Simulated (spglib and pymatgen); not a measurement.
**TePt structure problem**

```yaml
crystal:
  lattice:
    - [1.98690, 1.14714, 6.92274]
    - [-1.98690, 1.14714, 6.92274]
    - [0.00000, -2.29428, 6.92274]
  atoms:
    - { symbol: Te, position: [0.90463, 0.90463, 0.90463] }
    - { symbol: Te, position: [0.09537, 0.09537, 0.09537] }
    - { symbol: Pt, position: [0.63060, 0.63060, 0.63060] }
    - { symbol: Pt, position: [0.36940, 0.36940, 0.36940] }
```

Problem. Convert this structure to an XYZ file.

Solution. 
```xyz
4
Lattice="1.9869 1.1471 6.9227 -1.9869 1.1471 6.9227 0.0000 -2.2943 6.9227" Properties=species:S:1:pos:R:3 pbc="T T T"
Te     0.0000     0.0000    18.7876
Te     0.0000     0.0000     1.9807
Pt     0.0000     0.0000    13.0964
Pt     0.0000     0.0000     7.6718
```

Coordinates from mp-11693 of the Materials Project (computed, not measured). (spglib and pymatgen; tolerance 0.01 Å.)
